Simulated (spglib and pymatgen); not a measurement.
# Sm5P12Ru19 in P-62m

Space group P-62m (No. 189); a = b = 12.590 Å, c = 4.011 Å, α = β = 90.00°, γ = 120.00°

| atom | site | symmetry | x | y | z |
|---|---|---|---|---|---|
| Sm | 3g | m2m | 0.1841 | 0.1841 | 0.5000 |
| Sm | 2c | -6.. | 0.3333 | 0.6667 | 0.0000 |
| P | 3f | m2m | 0.0000 | 0.1864 | 0.0000 |
| P | 6k | m.. | 0.1704 | 0.4765 | 0.5000 |
| P | 3f | m2m | 0.0000 | 0.6258 | 0.0000 |
| Ru | 3f | m2m | 0.0000 | 0.4452 | 0.0000 |
| Ru | 3g | m2m | 0.7159 | 0.7159 | 0.5000 |
| Ru | 6j | m.. | 0.1847 | 0.3778 | 0.0000 |
| Ru | 6k | m.. | 0.1251 | 0.6339 | 0.5000 |
| Ru | 1a | -62m | 0.0000 | 0.0000 | 0.0000 |

Decompose the zone-centre vibrations into irreducible representations and say which are IR or Raman active.

Point group -6m2, 36 atoms in the primitive cell, 108 modes. Γ = 11A1' + 11A2' + 25E' + 4A1'' + 10A2'' + 11E''. Acoustic: E' + A2''. IR active: 24E' + 9A2''. Raman active: 11A1' + 24E' + 11E''. Silent: 11A2' + 4A1''. (Labels as in phonopy's character tables, standard setting.)

Can this crystal be polar, piezoelectric or chiral, and how many independent tensor components has it?


* **Point group**: -6m2
* **Centre of inversion**: no
* **Chiral (Sohncke) group**: no
* **Spontaneous polarisation**: forbidden
* **Dielectric tensor**: 2 independent; non-zero ε11, ε22, ε33
* **Piezoelectric tensor**: 1 independent; non-zero d11, d12, d26
* **Elastic tensor**: 5 independent; non-zero C11, C12, C13, C22, C23, C33, C44, C55, C66

(Cartesian frame: a along x, b in the xy plane; Voigt indices.)

Structure: Materials Project mp-1204042, relaxed with DFT. (spglib and pymatgen; tolerance 0.01 Å.)
